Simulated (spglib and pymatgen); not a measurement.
**TaMnO$_{4}$: a form to analyse**

TaMnO4: monoclinic, a = 4.6424 Å, b = 5.6889 Å, c = 4.9743 Å, α = 90.00°, β = 91.80°, γ = 90.00°.

Compute d for (-1 3 3) and (301) and their interplanar angle.

d(-1 3 3) = 1.212 Å, d(301) = 1.464 Å, angle between normals 90.7°; both lie in the zone [3 10 -9].

Compute d for (1 -1 3) and (-1 0 2) and their interplanar angle.

d(1 -1 3) = 1.491 Å, d(-1 0 2) = 2.220 Å, angle between normals 49.8°; both lie in the zone [-2 -5 -1].

Compute d for (-1 0 2) and (-1 3 1) and their interplanar angle.

d(-1 0 2) = 2.220 Å, d(-1 3 1) = 1.661 Å, angle between normals 62.9°; both lie in the zone [-6 -1 -3].

Structure: Materials Project mp-1208589, relaxed with DFT. Analysis: spglib and pymatgen, 0.01 Å.
